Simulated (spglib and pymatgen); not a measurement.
```cif
data_Re6Tc2
_chemical_formula_sum 'Tc2 Re6'
_space_group_name_H-M_alt 'P63/mmc'
_space_group_IT_number 194
_space_group_name_Hall '-P 6c 2c'
_cell_length_a 5.51397
_cell_length_b 5.51397
_cell_length_c 4.45877
_cell_angle_alpha 90.000
_cell_angle_beta 90.000
_cell_angle_gamma 120.000
loop_
_atom_site_label
_atom_site_type_symbol
_atom_site_symmetry_multiplicity
_atom_site_Wyckoff_symbol
_atom_site_fract_x
_atom_site_fract_y
_atom_site_fract_z
_atom_site_occupancy
Tc1 Tc 2 d 0.66667 0.33333 0.25000 1
Re1 Re 6 h 0.16651 0.33303 0.25000 1
```

Q: Compute the powder pattern for neutron radiation (λ = 1.5401 Å).

A: Simulated powder pattern, neutron, λ = 1.5401 Å (kinematic, ideal powder, no thermal factors, coherent scattering alone; the 30 strongest lines at most, above 1 %, up to 2θ = 90°):

```tsv
2θ (°)	I/Imax (%)	hkl
27.33	1.1	(1 0 -1 1)
37.63	21	(2 0 -2 0)
40.41	25	(0002)
42.92	100	(2 0 -2 1)
56.40	21	(2 0 -2 2)
67.92	32	(2 2 -4 0)
75.22	42	(2 0 -2 3)
80.34	6.5	(4 0 -4 0)
82.11	51	(2 2 -4 2)
83.79	38	(4 0 -4 1)
87.39	8.0	(0004)
```

The structure is the DFT-relaxed one (GGA, GGA+U or r2SCAN) of Materials Project entry mp-974411. Analysis: spglib and pymatgen, 0.01 Å.
